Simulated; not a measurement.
Dissociation curve of FBe (cation, charge +1), lowest singlet found (which spin is the ground state isn't settled by this scan).

Level of theory: full CI/cc-pVDZ, frozen core run with an electronic-structure code.

**Question.** Relative to R = 1.39 Å, what are the energies at R = 1.32, 1.53, 1.74, 1.92 Å?

**Answer.** 1.5 kcal/mol at 1.32 Å, 8.7 kcal/mol at 1.53 Å, 35.4 kcal/mol at 1.74 Å, 60.9 kcal/mol at 1.92 Å.

The scan ran from 1.11 to 5.19 Å; beyond the distances shown full CI changes its symmetry label.
